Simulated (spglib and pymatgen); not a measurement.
Lu₂Ga₃Co: a form to analyse

This cell was written in a non-standard basis with a shifted origin.

```cif
data_Co4Ga12Lu8
_chemical_formula_sum 'Co4 Ga12 Lu8'
_space_group_name_H-M_alt 'P 1'
_space_group_IT_number 1
_cell_length_a 11.02553
_cell_length_b 11.02553
_cell_length_c 8.65383
_cell_angle_alpha 66.893
_cell_angle_beta 141.711
_cell_angle_gamma 85.646
loop_
_space_group_symop_operation_xyz
  'x, y, z'
loop_
_atom_site_label
_atom_site_type_symbol
_atom_site_fract_x
_atom_site_fract_y
_atom_site_fract_z
_atom_site_occupancy
Co1 Co 0.98585 0.04326 0.13969 1
Co2 Co 0.43695 0.04326 0.59079 1
Co3 Co 0.81918 0.70993 0.63969 1
Co4 Co 0.27028 0.70993 0.09079 1
Ga1 Ga 0.73547 0.72208 0.04989 1
Ga2 Ga 0.40821 0.54934 0.54989 1
Ga3 Ga 0.92643 0.03111 0.58634 1
Ga4 Ga 0.00245 0.54934 0.14413 1
Ga5 Ga 0.52067 0.03111 0.18058 1
Ga6 Ga 0.84793 0.20385 0.16236 1
Ga7 Ga 0.84793 0.20385 0.68058 1
Ga8 Ga 0.25369 0.20385 0.08634 1
Ga9 Ga 0.32971 0.72208 0.64413 1
Ga10 Ga 0.40821 0.54934 0.06812 1
Ga11 Ga 0.00245 0.54934 0.66236 1
Ga12 Ga 0.25369 0.20385 0.56812 1
Lu1 Lu 0.37807 0.37660 0.86524 1
Lu2 Lu 0.85167 0.90300 0.86524 1
Lu3 Lu 0.85167 0.90300 0.28603 1
Lu4 Lu 0.87807 0.37660 0.36524 1
Lu5 Lu 0.40447 0.85019 0.94444 1
Lu6 Lu 0.43087 0.32379 0.44444 1
Lu7 Lu 0.82527 0.42940 0.78603 1
Lu8 Lu 0.40447 0.85019 0.36524 1
```

Task: Find the space group, the conventional cell and the occupied Wyckoff positions.

Result: Hexagonal, point group 6/mmm, Pearson symbol hP24; the primitive cell holds 24 atoms. Sites, in one of the equivalent choices of origin:

Space group P6₃/mmc (No. 194); a = b = 8.654 Å, c = 6.832 Å, α = β = 90.00°, γ = 120.00°

```csv
atom,site,symmetry,x,y,z
Lu,2b,-6m2,0.0000,0.0000,0.2500
Lu,6h,mm2,0.5264,0.0528,0.2500
Ga,12k,.m.,0.1727,0.3455,0.0471
Co,4f,3m.,0.3333,0.6667,0.0244
```

Structure: Materials Project mp-31190, relaxed with DFT. Worked out with spglib and pymatgen to 0.01 Å.
